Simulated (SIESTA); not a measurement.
SIESTA 5.4.2, DFT, PBE, numerical atomic orbitals DZP, PseudoDojo PBE standard norm-conserving (rewritten from UPF to PSML): BaGaH5, long cell, atoms displaced (from the phase in space group 4, mp-1103816) (H20Ga4Ba4), 28 atoms. Basis and mesh were picked for this test and aren't claimed converged.

| Property | Value |
|---|---|
| cell | 5.01, 4.59, 17.25 Å; 90, 90.2, 90° |
| distance to the nearest atom | 1.48 to 2.76 Å |
| task | scf |
| k mesh | 4×4×1 |
| PAO.BasisSize | DZP |
| PAO.EnergyShift | 0.01 Ry |
| MeshCutoff | 300 Ry |
| ElectronicTemperature | 300 K |
| MaxSCFIterations | 200 |
| SCF.DM.Tolerance | 0.0001 |
| Diag.ParallelOverK | true |
| SolutionMethod | diagon (default) |
| Diag.Algorithm | Divide-and-Conquer (default) |
| SCF.Mix | Hamiltonian (default) |
| SCF.H.Tolerance | 0.001 eV (default) |
| SCF.Mixer.Variant | stable (default) |
| k-points | 11 |
| basis orbitals | 208 |
| electrons | 112 |
| real-space mesh | 54×48×180 |

Settings of this run: SCF.Mixer.Method = Pulay, SCF.Mixer.Weight = 0.01, SCF.Mixer.History = 6, SCF.Mixer.Restart = 0, SCF.Mix.First = true; 2 ranks.

```tsv
iteration	FreeEng (eV)	dDmax	dHmax (eV)
1	-11679.923963	1.877876	5.434778
2	-11680.083794	0.003848	5.323700
3	-11684.507126	0.176621	1.394971
4	-11684.547144	0.012027	1.539364
5	-11684.764210	0.078151	0.316992
6	-11684.761894	0.002336	0.336249
7	-11684.773111	0.006884	0.069164
8	-11684.770917	0.003937	0.233352
9	-11684.774103	0.004005	0.049278
10	-11684.774134	0.000356	0.043255
11	-11684.774307	0.002838	0.005706
12	-11684.774308	0.000065	0.005206
13	-11684.774309	0.000066	0.004426
14	-11684.774313	0.000514	0.004256
…	…	…	…
20	-11684.774315	0.000072	0.002996
21	-11684.774315	0.000250	0.003684
22	-11684.774315	0.000064	0.003629
23	-11684.774315	0.000078	0.003341
24	-11684.774315	0.000030	0.003289
25	-11684.774315	0.000027	0.003364
26	-11684.774315	0.000022	0.003282
27	-11684.774316	0.000021	0.003032
…	…	…	…
31	-11684.774316	0.000035	0.002001
32	-11684.774316	0.000023	0.001797
33	-11684.774316	0.000011	0.001680
34	-11684.774316	0.000017	0.001632
35	-11684.774316	0.000042	0.001409
36	-11684.774316	0.000018	0.001265
37	-11684.774316	0.000010	0.001162
38	-11684.774317	0.000079	0.000919
```

It converged after 38 SCF iterations.

### Question
Which change of one setting makes this cycle converge in far fewer steps?

### Answer
This is not unique; one that fits is SCF.Mixer.Weight = 0.8 (10 SCF iterations) or SCF.Mixer.Weight = 0.35 (11 SCF iterations) or SCF.Mixer.Weight = 0.25 (12 SCF iterations) or SCF.Mixer.Weight = 0.15 (13 SCF iterations), all else kept. The other changes of this size gave: SCF.Mixer.Weight = 0.05 (16); SCF.Mixer.Weight = 0.02 (17). The first change moves the result by: energy equal as printed, forces (largest component) 0.21 meV/Å, pressure 0.0012 GPa. Counts are of single runs.
